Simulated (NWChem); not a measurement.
System meant: C₄H₅FO; SMILES C1(CC(F)C1)=O

Here is an NWChem input.

```
start job
memory heap 200 mb stack 900 mb global 1100 mb
geometry units angstroms noautoz
  O     -0.003565     2.303877     0.000000
  C      0.002512     1.109650     0.000000
  C     -0.058083     0.050573     1.095839
  C     -0.457159    -0.953263     0.000000
  F      0.245264    -2.122525     0.000000
  C     -0.058083     0.050573    -1.095839
  H      0.951920    -0.181081     1.474001
  H     -0.731658     0.228527     1.946576
  H     -1.532987    -1.191703     0.000000
  H     -0.731658     0.228527    -1.946576
  H      0.951920    -0.181081    -1.474001
end
basis spherical
  * library def2-svp
end
dft
  odft
  mult 2
  xc b3lyp
  iterations 150
  mulliken
end
task dft energy
```

End of the output:

```
                                 NWChem DFT Module
                                 -----------------

 Summary of "ao basis" -> "ao basis" (spherical)
 ------------------------------------------------------------------------------
       Tag                 Description            Shells   Functions and Types
 ---------------- ------------------------------  ------  ---------------------
 O                          def2-svp                 6       14   3s2p1d
 C                          def2-svp                 6       14   3s2p1d
 F                          def2-svp                 6       14   3s2p1d
 H                          def2-svp                 3        5   2s1p

 Summary of "ao basis" -> "ao basis" (spherical)
 ------------------------------------------------------------------------------
       Tag                 Description            Shells   Functions and Types
 ---------------- ------------------------------  ------  ---------------------
 O                          def2-svp                 6       14   3s2p1d
 C                          def2-svp                 6       14   3s2p1d
 F                          def2-svp                 6       14   3s2p1d
 H                          def2-svp                 3        5   2s1p

      Symmetry analysis of basis
      --------------------------

        a'         68
        a"         41

  number of electrons :                   46
  multiplicity        :                    2
 ------------------------------------------------------------------------
  no. of electrons and multiplicity not compatible                  46
 ------------------------------------------------------------------------
 ------------------------------------------------------------------------
  current input line :
    26: task dft energy
 ------------------------------------------------------------------------
 ------------------------------------------------------------------------
 There is an error in the input file
 ------------------------------------------------------------------------
 For more information see the NWChem manual at https://nwchemgit.github.io

0: no. of electrons and multiplicity not compatible:Received an Error in Communication
```

Q: What is wrong, and how is it mended?

A: The input was rejected before any calculation. Cause: the multiplicity doesn't fit the number of electrons (an even count wants an odd multiplicity, and the reverse). This input runs:
```
start job
memory heap 200 mb stack 900 mb global 1100 mb
geometry units angstroms noautoz
  O     -0.003565     2.303877     0.000000
  C      0.002512     1.109650     0.000000
  C     -0.058083     0.050573     1.095839
  C     -0.457159    -0.953263     0.000000
  F      0.245264    -2.122525     0.000000
  C     -0.058083     0.050573    -1.095839
  H      0.951920    -0.181081     1.474001
  H     -0.731658     0.228527     1.946576
  H     -1.532987    -1.191703     0.000000
  H     -0.731658     0.228527    -1.946576
  H      0.951920    -0.181081    -1.474001
end
basis spherical
  * library def2-svp
end
dft
  xc b3lyp
  iterations 150
  mulliken
end
task dft energy
```
It converges to -330.21603 Ha (B3LYP/def2-SVP).
